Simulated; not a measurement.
# SrSe4S (built on the sites of a database entry of SrSO4): from the cell to its phonons

Aim: the vibrations of SrSe4S (built on the sites of a database entry of SrSO4), their spectra, and whether the structure is stable.

Calculated with an electronic-structure code; DFT PBE, scalar-relativistic, plane waves, norm-conserving pseudopotentials.

Report form: the programs' logs are mostly left out.

The structure was built from a prototype and need not be the compound's stable phase.

### 1. The structure

It takes space group F-43m (No. 216, cubic). The conventional cell has a = 8.178 Å, b = 8.178 Å, c = 8.178 Å, α = 90.00°, β = 90.00°, γ = 90.00°. Nearest to Sr lie 12 Se at 3.41 Å. S has 4 Se at 1.68 Å nearest. Nearest to Se lie 1 S at 1.68 Å and 3 Se at 2.75 Å and 3 Sr at 3.41 Å. Farther neighbours and most contacts between anions are not listed.

Coordinates:

```cif
data_structure
_symmetry_space_group_name_H-M 'P 1'
_symmetry_Int_Tables_number 1
_cell_length_a 5.7824
_cell_length_b 5.7824
_cell_length_c 5.7824
_cell_angle_alpha 60.000
_cell_angle_beta 60.000
_cell_angle_gamma 60.000
_cell_volume 136.72
loop_
_atom_site_label
_atom_site_type_symbol
_atom_site_fract_x
_atom_site_fract_y
_atom_site_fract_z
_atom_site_occupancy
Sr1 Sr 0.50000 0.50000 0.50000 1
S2 S 0.00000 0.00000 0.00000 1
Se3 Se 0.88106 0.88106 0.88106 1
Se4 Se 0.35683 0.88106 0.88106 1
Se5 Se 0.88106 0.35683 0.88106 1
Se6 Se 0.88106 0.88106 0.35683 1
```

### 2. Coarse relaxation

The start is far from rest, so a relaxation with loose tolerances brings it close first.

The input, input.yaml:

```yaml
crystal:
  lattice:
    - [0.0, 4.0888, 4.0888]
    - [4.0888, 0.0, 4.0888]
    - [4.0888, 4.0888, 0.0]
  atoms:
    - { symbol: Sr, position: [0.5, 0.5, 0.5] }
    - { symbol: S, position: [0.0, 0.0, 0.0] }
    - { symbol: Se, position: [0.881057, 0.881057, 0.881057] }
    - { symbol: Se, position: [0.356829, 0.881057, 0.881057] }
    - { symbol: Se, position: [0.881057, 0.356829, 0.881057] }
    - { symbol: Se, position: [0.881057, 0.881057, 0.356829] }
kpoints:
  mp_grid: { grid: [4, 4, 4] }
hamiltonian:
  xc: pbe
  pseudopotentials: { kind: nc }
scf:
  occupations: { method: gaussian, width: 0.1 }
output:
  forces: true
  stress: true
  eigenvalues: true
relax:
  adjacent_minimum: "off"
  f_tol: 0.05
  max_steps: 80
  cell: { stress_tol: 0.5 }
```

Started as:

```sh
dft run input.yaml --threads 8 --pin off --max-ram 14336MiB --backend cpu --events-out ev --progress --plain --runs-dir out
```

Run time: 12 s. Hardware: 8 threads of AMD EPYC 9R45 (Zen 5), shared host; peak memory 1.9 GiB; 81 s of CPU time.

Step by step:

```
step  energy less that of the first step (eV)  largest force component (eV/Å)  pressure (GPa)  volume (Å³)
   1                                   0.0000                         14.7332           77.58       136.72
   2                                 -14.0928                          2.8444           31.77       147.01
   3                                 -17.1490                          1.6976           14.30       169.12
   4                                 -18.3048                          0.7130            0.28       190.49
   5                                 -18.4177                          0.3352           -0.01       190.05
   6                                 -18.4492                          0.0021           -0.03       189.54
  7*                                 -18.8892                          0.0022            5.43       189.54
   8                                 -19.2303                          0.0239            1.67       205.46
   9                                 -19.2395                          0.0580           -1.24       223.70
  10                                 -19.2785                          0.0185           -0.03       215.35
 11*                                 -19.2876                          0.0185            0.13       215.35
```

Relaxation steps marked * repeat the geometry before them on a plane-wave basis chosen anew for their cell, so energy and pressure can jump there.

Forces are held to the 24 operations that the run works with; a distortion that breaks them can't arise in this run.

```
     cell as run  before  after   change
           a (Å)   5.782  6.728  +16.4 %
           b (Å)   5.782  6.728  +16.4 %
           c (Å)   5.782  6.728  +16.4 %
volume (Å³/atom)   22.79  35.89  +57.5 %
```

The atoms that moved most (Å, as changes of fractional coordinates times the final cell):

```
atom      dx      dy      dz  length
 Se3  -0.166  -0.166  -0.166   0.287
 Se5   0.166  -0.166   0.166   0.287
 Se6   0.166   0.166  -0.166   0.287
 Se4  -0.166   0.166   0.166   0.287
```

Final coordinates:

```xyz
6
Lattice="0.0000 4.7574 4.7574 4.7574 0.0000 4.7574 4.7574 4.7574 0.0000" Properties=species:S:1:pos:R:3 pbc="T T T"
Sr    4.7574    4.7574    4.7574
S     0.0000    0.0000    0.0000
Se    8.2173    8.2173    8.2173
Se    8.2173    6.0549    6.0549
Se    6.0549    8.2173    6.0549
Se    6.0549    6.0549    8.2173
```

This step gave:

```
pressure          : 0.1326 GPa
volume per atom   : 35.89 Å³
gap on the k-mesh : 0 eV
```

In this step the volume went from 22.79 to 35.89 Å³/atom.

### 3. Bringing the structure to rest

Harmonic phonons are second derivatives at a point where the forces vanish, and they are wanted at zero stress, so atoms and cell are relaxed first.

The input, input.yaml:

```yaml
crystal:
  lattice:
    - [0.0, 4.7573865845, 4.7573865845]
    - [4.7573865845, 0.0, 4.7573865845]
    - [4.7573865845, 4.7573865845, 0.0]
  atoms:
    - { symbol: Sr, position: [0.5, 0.5, 0.5] }
    - { symbol: S, position: [0.0, 0.0, 0.0] }
    - { symbol: Se, position: [0.8636362958, 0.8636362958, 0.8636362958] }
    - { symbol: Se, position: [0.4090911127, 0.8636362958, 0.8636362958] }
    - { symbol: Se, position: [0.8636362958, 0.4090911127, 0.8636362958] }
    - { symbol: Se, position: [0.8636362958, 0.8636362958, 0.4090911127] }
kpoints:
  mp_grid: { grid: [8, 8, 8] }
hamiltonian:
  xc: pbe
  pseudopotentials: { kind: nc }
scf:
  occupations: { method: gaussian, width: 0.1 }
output:
  forces: true
  stress: true
  eigenvalues: true
  write_density: true
  write_potential: true
  elf: true
  volumetric_format: npy
relax:
  adjacent_minimum: "off"
  f_tol: 0.005
  max_steps: 80
  cell: { stress_tol: 0.05 }
```

Wall time 19 s (8 threads); peak memory 2.5 GiB; 2.4 min of CPU time.

Relaxation path:

```
step  energy less that of the first step (eV)  largest force component (eV/Å)  pressure (GPa)  volume (Å³)
   1                                   0.0000                          0.0783            0.17       215.35
   2                                  -0.0030                          0.0302            0.20       214.61
   3                                  -0.0041                          0.0032            0.04       215.47
  4*                                  -0.0041                          0.0032            0.04       215.47
```

Relaxation steps marked * repeat the geometry before them on a plane-wave basis chosen anew for their cell, so energy and pressure can jump there.

The run keeps the 24 symmetry operations that it works with, so distortions that break them were not tested.

```
conventional cell, symmetrised  before  after  change
                         a (Å)   9.515  9.517  +0.0 %
                         b (Å)   9.515  9.517  +0.0 %
                         c (Å)   9.515  9.517  +0.0 %
              volume (Å³/atom)   35.89  35.91  +0.1 %
```

The atoms that moved most (Å, as changes of fractional coordinates times the final cell):

```
atom      dx      dy      dz  length
 Se3  -0.008  -0.008  -0.008   0.014
 Se6   0.008   0.008  -0.008   0.014
 Se5   0.008  -0.008   0.008   0.014
 Se4  -0.008   0.008   0.008   0.014
```

The relaxed structure:

```xyz
6
Lattice="0.0000 4.7583 4.7583 4.7583 0.0000 4.7583 4.7583 4.7583 0.0000" Properties=species:S:1:pos:R:3 pbc="T T T"
Sr    4.7583    4.7583    4.7583
S     0.0000    0.0000    0.0000
Se    8.2106    8.2106    8.2106
Se    8.2106    6.0643    6.0643
Se    6.0643    8.2106    6.0643
Se    6.0643    6.0643    8.2106
```

This step gave:

- pressure: 0.03710 GPa
- volume per atom: 35.91 Å³

ELF in the ac plane of the cell as run, not the conventional one, at fractional y = 0.863, with atoms of Se within 0.2 Å of it. It is the smooth field of the valence electrons, not physical close to the nuclei.

Values, 10 rows by 16 columns, each cell a mean:
```
0.60 0.63 0.62 0.55 0.35 0.33 0.30 0.42 0.57 0.32 0.43 0.58 0.31 0.32 0.32 0.44
0.49 0.40 0.23 0.28 0.47 0.37 0.23 0.32 0.32 0.49 0.27 0.42 0.37 0.27 0.25 0.34
0.71 0.68 0.29 0.10 0.32 0.67 0.60 0.48 0.40 0.52 0.28 0.18 0.33 0.41 0.42 0.42
0.59 0.62 0.44 0.13 0.08 0.31 0.59 0.64 0.52 0.32 0.24 0.30 0.33 0.32 0.34 0.45
0.29 0.16 0.14 0.08 0.03 0.04 0.10 0.13 0.12 0.21 0.50 0.59 0.34 0.39 0.45 0.50
0.75 0.57 0.23 0.05 0.01 0.01 0.01 0.02 0.06 0.30 0.69 0.70 0.38 0.26 0.26 0.41
0.57 0.72 0.45 0.14 0.03 0.01 0.01 0.01 0.02 0.11 0.38 0.64 0.59 0.37 0.31 0.29
0.52 0.40 0.20 0.08 0.07 0.08 0.05 0.02 0.04 0.08 0.09 0.13 0.25 0.38 0.45 0.48
0.72 0.58 0.31 0.17 0.31 0.49 0.45 0.19 0.09 0.27 0.49 0.42 0.26 0.22 0.45 0.68
0.76 0.76 0.68 0.48 0.53 0.62 0.73 0.68 0.28 0.24 0.67 0.80 0.62 0.47 0.49 0.67
```
Columns run along a (6.7 Å), rows up along c (6.7 Å). Atoms in or near the plane, at fractional coordinates: Se at (0.86, 0.86), Se at (0.41, 0.86), Se at (0.86, 0.41).

Electrostatic potential energy in the ac plane of the cell as run, not the conventional one, at fractional y = 0.863, with atoms of Se within 0.2 Å of it. With pseudopotentials it is smooth inside the atoms' cores, unlike the true potential.

Values in eV, 10 rows by 16 columns, each cell a mean:
```
 -1  -2   0   1 -15 -59 -72 -41  -4   6   6  -7 -48 -73 -52 -13
 -6   5   7   6  -2 -41 -85 -92 -42  -2   6   1 -30 -79 -93 -56
 -3   6   8   9   8   3 -12 -29 -20  -2   5   7   3  -9 -27 -24
  7   8   9   9   9   9   8   7   6   6   6   5   4   5   5   6
  8   9   9   8   8   8   8   8   9   9   6  -4 -25 -31 -11   4
  2   8   9   8   7   7   7   7   8   9   7  -3 -50 -93 -85 -35
 -7   6   9   8   8   7   7   7   7   8   9   6  -7 -44 -71 -52
  0   5   8   9   9   8   8   7   8   8   9   9   8   4  -3  -6
 -5   0   5   8   8   8   8   9   9   9   9   8   8   7   4  -2
-14 -13  -2   3   0  -4   0   6   8   9   7   3  -3  -3   1  -3
```
Columns run along a (6.7 Å; values clipped at the 3rd and 97th percentile), rows up along c (6.7 Å). Atoms in or near the plane, at fractional coordinates: Se at (0.86, 0.86), Se at (0.41, 0.86), Se at (0.86, 0.41).

Valence density in the ac plane of the cell as run, not the conventional one, at fractional y = 0.863, with atoms of Se within 0.2 Å of it. It is the smooth field of the valence electrons, not physical close to the nuclei.

Ten steps, logarithmic in the rise over the least value, from '_' (0 e/Å³) to '@' (13 e/Å³), each cell a mean:
```
----------==##%%**--::..::--++%%##++--
--::::::--==@@@@@@##--::::--**@@@@@@++
--::::::::--%%@@%%@@==::..::++@@%%@@##
==::......::++%%@@@@++--....--**@@@@%%
==::..____..::==****==--....::--++**++
--::..______..::------::........::----
::....________....::::::..........::::
....______________......::::----::::..
..____________________..::--==++==--::
::..__________________..::--**@@@@##--
--..____________________..--**@@%%@@**
==::..__________________..::==%%@@@@%%
==::..____________________..::++%%@@##
--::..______________________..::--====
--::..________________________..::----
--::....______________________..::::--
==--::..........________........::::--
====--::::::::::....__....::::::::::--
======------====--::....::--====------
```
Columns run along a (6.7 Å), rows up along c (6.7 Å). Atoms in or near the plane, at fractional coordinates: Se at (0.86, 0.86), Se at (0.41, 0.86), Se at (0.86, 0.41).

In this step the volume went from 35.89 to 35.91 Å³/atom.

### 4. Tight relaxation

Phonons need a cell at rest on their own settings, so the relaxation is repeated with tight tolerances on forces and stress, using the mesh and the filling of the phonon run that follows.

The input, input.yaml:

```yaml
crystal:
  lattice:
    - [0.0, 4.7583012261, 4.7583012261]
    - [4.7583012261, 0.0, 4.7583012261]
    - [4.7583012261, 4.7583012261, 0.0]
  atoms:
    - { symbol: Sr, position: [0.5, 0.5, 0.5] }
    - { symbol: S, position: [0.0, 0.0, 0.0] }
    - { symbol: Se, position: [0.8627665037, 0.8627665037, 0.8627665037] }
    - { symbol: Se, position: [0.411700489, 0.8627665037, 0.8627665037] }
    - { symbol: Se, position: [0.8627665037, 0.411700489, 0.8627665037] }
    - { symbol: Se, position: [0.8627665037, 0.8627665037, 0.411700489] }
kpoints:
  mp_grid: { grid: [8, 8, 8] }
hamiltonian:
  xc: pbe
  pseudopotentials: { kind: nc }
scf:
  occupations: { method: methfessel_paxton, width: 0.2 }
output:
  forces: true
  stress: true
  eigenvalues: true
relax:
  adjacent_minimum: "off"
  f_tol: 0.001
  max_steps: 60
  cell: { stress_tol: 0.01 }
```

Wall time 18 s (8 threads); peak memory 2.5 GiB; 2.3 min of CPU time.

Little changed from the start: no atom moved by 0.005 Å and no cell edge by 0.1 %.

This step gave:

```
pressure        : 0.001272 GPa
volume per atom : 35.94 Å³
```

The largest force component left is 0.30 meV/Å and the pressure is 0.001 GPa, within the tolerances set. The cell now holds 35.94 Å³/atom.

### 5. Zone-centre response

The zone centre is the only wavevector solved here; it holds the modes that light can see, as far as symmetry allows. No field response is asked, since the mesh shows no gap.

input.yaml, the sections that differ from step 4:

```yaml
crystal:
  lattice:
    - [0.0, 4.7595965469, 4.7595965469]
    - [4.7595965469, 0.0, 4.7595965469]
    - [4.7595965469, 4.7595965469, 0.0]
  atoms:
    - { symbol: Sr, position: [0.5, 0.5, 0.5] }
    - { symbol: S, position: [0.0, 0.0, 0.0] }
    - { symbol: Se, position: [0.8628027836, 0.8628027836, 0.8628027836] }
    - { symbol: Se, position: [0.4115916491, 0.8628027836, 0.8628027836] }
    - { symbol: Se, position: [0.8628027836, 0.4115916491, 0.8628027836] }
    - { symbol: Se, position: [0.8628027836, 0.8628027836, 0.4115916491] }
output:
  eigenvalues: true
phonons:
  method: dfpt
# kpoints, hamiltonian, scf: as in step 4
# relax: removed
```

It took 4.1 min on 8 threads; peak memory 14 GiB; 32 min of CPU time.

This step gave:

```yaml
sum_rule_residual_before_enforcement: 5.00e-4 eV/Å²
point_group: -43m
highest_optical_mode_at_the_zone_centre_no_lo_to_term: 299.9 cm⁻¹
lowest_optical_zone_centre_mode: -128.7 cm⁻¹
```

Patterns of degenerate modes are one choice out of their space. The modes at Γ (shares of kinetic energy by element, %) (negative means imaginary):

```
mode  frequency (cm⁻¹)  symmetry  Sr %  S %  Se %
   1            -128.7        T1     0    0   100
   2            -128.7        T1     0    0   100
   3            -128.7        T1     0    0   100
   4             -71.9        T2    63    0    37
   5             -71.9        T2    63    0    37
   6             -71.9        T2    63    0    37
   7               0.0  acoustic    20    7    73
   8               0.0  acoustic    20    7    73
   9               0.0  acoustic    20    7    73
  10              40.8        T2    17    5    78
  11              40.8        T2    17    5    78
  12              40.8        T2    17    5    78
  13              46.5         E     0    0   100
  14              46.5         E     0    0   100
  15             176.7        A1     0    0   100
  16             299.9        T2     0   88    12
  17             299.9        T2     0   88    12
  18             299.9        T2     0   88    12
```

Displacements in mode 3 (-128.7 cm⁻¹), the largest set to 1:
```
Sr1  0.00  0.00  0.00
S2   0.00  0.00  0.00
Se3  1.00 -0.20 -0.80
Se4 -1.00 -0.92 -0.08
Se5  0.12  0.20  0.08
Se6 -0.12  0.92  0.80
```

Displacements in mode 5 (-71.9 cm⁻¹), the largest set to 1:
```
Sr1  1.00 -0.11 -0.63
S2  -0.09  0.01  0.05
Se3 -0.43  0.11  0.36
Se4 -0.11 -0.32 -0.07
Se5 -0.38 -0.05  0.41
Se6 -0.16  0.38 -0.02
```

Before it was imposed, the acoustic sum rule was missed by 5.0e-4 eV/Å². Small misses are needed for a sound result but don't prove that mesh and cutoff are converged. The lowest optical mode is imaginary, 128.7i cm⁻¹, so the energy falls along it.

### 6. Isotope substitution, element S, natural mass 32.06 amu

An isotope changes the mass and not the force constants, so no new electronic calculation is needed; the shifts show which modes move this element.

The same force constants with the mass of S changed from 32.060 to 33.968 u (phonopy, no LO-TO term). Both lists are sorted by frequency; levels can cross, so a row need not hold one and the same mode. Modes under 3 cm⁻¹ are left out. Isotope shifts, by row:

```
    q  rank  natural mass (cm⁻¹)  changed mass (cm⁻¹)
0 0 0     1               -128.7               -128.7
0 0 0     2               -128.7               -128.7
0 0 0     3               -128.7               -128.7
0 0 0     4               -71.87               -71.87
0 0 0     5               -71.87               -71.87
0 0 0     6               -71.87               -71.87
0 0 0    10                40.78                40.72
0 0 0    11                40.78                40.72
0 0 0    12                40.78                40.72
0 0 0    13                46.49                46.49
0 0 0    14                46.49                46.49
0 0 0    15                176.7                176.7
0 0 0    16                299.9                292.4
0 0 0    17                299.9                292.4
0 0 0    18                299.9                292.4
```

A mode of this element alone would shift by -2.85 %. The highest zone-centre frequency without the field goes from 299.9 to 292.4 cm⁻¹ (-2.5 %).

### 7. Another isotope, element Se, natural mass 78.971 amu

The same for Se, from 78.97 to 81.92 u.

The same force constants with the mass of Se changed from 78.971 to 81.917 u (phonopy, no LO-TO term). Both lists are sorted by frequency; levels can cross, so a row need not hold one and the same mode. Modes under 3 cm⁻¹ are left out. Isotope shifts, by row:

```
    q  rank  natural mass (cm⁻¹)  changed mass (cm⁻¹)
0 0 0     1               -128.7               -126.3
0 0 0     2               -128.7               -126.3
0 0 0     3               -128.7               -126.3
0 0 0     4               -71.87               -71.39
0 0 0     5               -71.87               -71.39
0 0 0     6               -71.87               -71.39
0 0 0    10                40.78                 40.2
0 0 0    11                40.78                 40.2
0 0 0    12                40.78                 40.2
0 0 0    13                46.49                45.65
0 0 0    14                46.49                45.65
0 0 0    15                176.7                173.5
0 0 0    16                299.9                299.2
0 0 0    17                299.9                299.2
0 0 0    18                299.9                299.2
```

A mode of this element alone would shift by -1.81 %. The highest zone-centre frequency without the field goes from 299.9 to 299.2 cm⁻¹ (-0.2 %).

### 8. Isotope substitution, element Sr, natural mass 87.62 amu

The same for Sr, from 87.62 to 85.91 u.

The same force constants with the mass of Sr changed from 87.620 to 85.909 u (phonopy, no LO-TO term). Both lists are sorted by frequency; levels can cross, so a row need not hold one and the same mode. Modes under 3 cm⁻¹ are left out. Isotope shifts, by row:

```
    q  rank  natural mass (cm⁻¹)  changed mass (cm⁻¹)
0 0 0     1               -128.7               -128.7
0 0 0     2               -128.7               -128.7
0 0 0     3               -128.7               -128.7
0 0 0     4               -71.87               -72.32
0 0 0     5               -71.87               -72.32
0 0 0     6               -71.87               -72.32
0 0 0    10                40.78                40.85
0 0 0    11                40.78                40.85
0 0 0    12                40.78                40.85
0 0 0    13                46.49                46.49
0 0 0    14                46.49                46.49
0 0 0    15                176.7                176.7
0 0 0    16                299.9                299.9
0 0 0    17                299.9                299.9
0 0 0    18                299.9                299.9
```

A mode of this element alone would shift by +0.99 %. The highest zone-centre frequency without the field goes from 299.9 to 299.9 cm⁻¹ (+0.0 %).

### 9. Summary of results

```json
{
 "space group after relaxation (within 0.01 Å)": "F-43m",
 "volume per atom": "35.9 Å³",
 "electronic character": "no gap on this mesh",
 "highest optical mode at the zone centre (no LO-TO term)": "300 cm⁻¹",
 "lowest optical zone-centre mode": "-129 cm⁻¹",
 "imaginary modes at Γ (the only wavevector solved)": "yes"
}
```

A zone-centre mode is imaginary (128.7i cm⁻¹), so this structure is not a minimum of the energy. The optical modes at Γ span -129 to 300 cm⁻¹ (negative means imaginary). No dispersion was computed. The highest mode in this list at Γ, 299.9 cm⁻¹, is mostly motion of S (88 % of the kinetic energy). With no gap, or one that is small against the smearing, the frequencies hang on the k mesh and the smearing, most of all near Kohn anomalies. A semilocal functional can close a gap that the real compound would have, so the metallic treatment may be an artefact of the level. The starting cell was built on a prototype and not taken from a measurement, so the phase need not exist. These are harmonic frequencies at zero temperature: anharmonic shifts, linewidths and thermal expansion are left out.

[Logs are printed without paths, hosts, clocks, repeated set-up lines and the standing remarks that a program may print on its own settings, such as how far it seeks lower states.]

[Hosts, paths, dates, database ids (printed as entryN), source tags and the programs' standing remarks are cut or masked in the printed files.]
